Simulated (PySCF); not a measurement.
Gas-phase reaction: 2 GeH₂ + 2 C₃H₅ (allyl) = Ge₂H₆ + 2 C₃H₄ (allene)

Computed with PySCF and rigid-rotor harmonic-oscillator thermochemistry at 1 bar. † marks an energy on the PBE0/def2-TZVP geometry and frequencies; other levels use their own. 6-31G* has spherical d functions here. Open shells (unrestricted): C₃H₅ (allyl) (multiplicity 2); the rest are closed-shell singlets. B3LYP is the form with VWN-RPA correlation. Ge: all electrons, no relativistic terms. GeH₂: computed as isolated molecules; such fragments, hydroxides, amides, oligomers or adducts are transient or little studied in the gas.

B3LYP/6-31G* gives ΔH°(298 K) = -259 kJ.

### Question
What do PBE0/def2-TZVP, ωB97M-V/def2-TZVP†, B3LYP/def2-TZVP† give?

### Answer
PBE0/def2-TZVP: -304 kJ; ωB97M-V/def2-TZVP†: -309 kJ; B3LYP/def2-TZVP†: -279 kJ. For scale, ΔH°(298 K) is -259 kJ at this level, -309 kJ at ωB97M-V/def2-TZVP†, and runs from -404 to -117 kJ over the 19 levels computed († marks an energy on the PBE0/def2-TZVP geometry).
